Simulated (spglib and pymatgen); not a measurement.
Input:

```cif
data_Bi6Te6
_chemical_formula_sum 'Bi6 Te6'
_space_group_name_H-M_alt 'P 1'
_space_group_IT_number 1
_cell_length_a 4.44666
_cell_length_b 4.44666
_cell_length_c 25.16682
_cell_angle_alpha 90.000
_cell_angle_beta 90.000
_cell_angle_gamma 120.000
loop_
_space_group_symop_operation_xyz
  'x, y, z'
loop_
_atom_site_label
_atom_site_type_symbol
_atom_site_fract_x
_atom_site_fract_y
_atom_site_fract_z
_atom_site_occupancy
Bi1 Bi 0.33333 0.66667 0.29057 1
Bi2 Bi 0.66667 0.33333 0.70943 1
Bi3 Bi 0.00000 0.00000 0.87078 1
Bi4 Bi 0.00000 0.00000 0.12922 1
Bi5 Bi 0.66667 0.33333 0.46711 1
Bi6 Bi 0.33333 0.66667 0.53289 1
Te1 Te 0.33333 0.66667 0.06213 1
Te2 Te 0.66667 0.33333 0.93787 1
Te3 Te 0.00000 0.00000 0.64134 1
Te4 Te 0.00000 0.00000 0.35866 1
Te5 Te 0.66667 0.33333 0.21043 1
Te6 Te 0.33333 0.66667 0.78957 1
```

Q: Find the space group, the conventional cell and the occupied Wyckoff positions.

A: Trigonal, point group -3m, Pearson symbol hP12; the primitive cell holds 12 atoms. Sites, in one of the equivalent choices of origin:

Space group P-3m1 (No. 164); a = 4.447 Å, b = 4.447 Å, c = 25.167 Å, α = 90.00°, β = 90.00°, γ = 120.00°

| atom | site | symmetry | x | y | z |
|---|---|---|---|---|---|
| Bi | 2d | 3m. | 0.3333 | 0.6667 | 0.2906 |
| Bi | 2c | 3m. | 0.0000 | 0.0000 | 0.1292 |
| Bi | 2d | 3m. | 0.6667 | 0.3333 | 0.4671 |
| Te | 2d | 3m. | 0.3333 | 0.6667 | 0.0621 |
| Te | 2c | 3m. | 0.0000 | 0.0000 | 0.3587 |
| Te | 2d | 3m. | 0.6667 | 0.3333 | 0.2104 |

The structure is the DFT-relaxed one (GGA, GGA+U or r2SCAN) of Materials Project entry mp-23224. By spglib and pymatgen, symprec 0.01 Å.
